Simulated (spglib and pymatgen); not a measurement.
## AlCuNi6: a form to analyse

A powder of AlCuNi6 is tetragonal.

Simulated powder pattern, Cu Kα, λ = 1.54184 Å (kinematic, ideal powder, no thermal factors, no anomalous dispersion; the 18 strongest lines at most, above 1 %, up to 2θ = 90°):

| 2θ (°) | I/Imax (%) |
|---|---|
| 12.48 | 4.1 |
| 25.14 | 1.2 |
| 28.16 | 2.6 |
| 38.10 | 1.1 |
| 44.27 | 100 |
| 51.55 | 16 |
| 51.60 | 31 |
| 75.94 | 18 |
| 75.97 | 8.9 |

What lattice and cell parameters give these lines?

Centring P, a = b = 3.5428 Å, c = 7.0913 Å, α = β = γ = 90.00°. Lines: 12.48° (001), 25.14° (100), 28.16° (101), 38.10° (111), 44.27° (112), 51.55° (004), 51.60° (200), 75.94° (204), 75.97° (220). The structure behind the pattern has space group P4/mmm (No. 123); the lines alone need not fix it.

The structure is the DFT-relaxed one (GGA, GGA+U or r2SCAN) of Materials Project entry mp-1228938. Analysis: spglib and pymatgen, 0.01 Å.
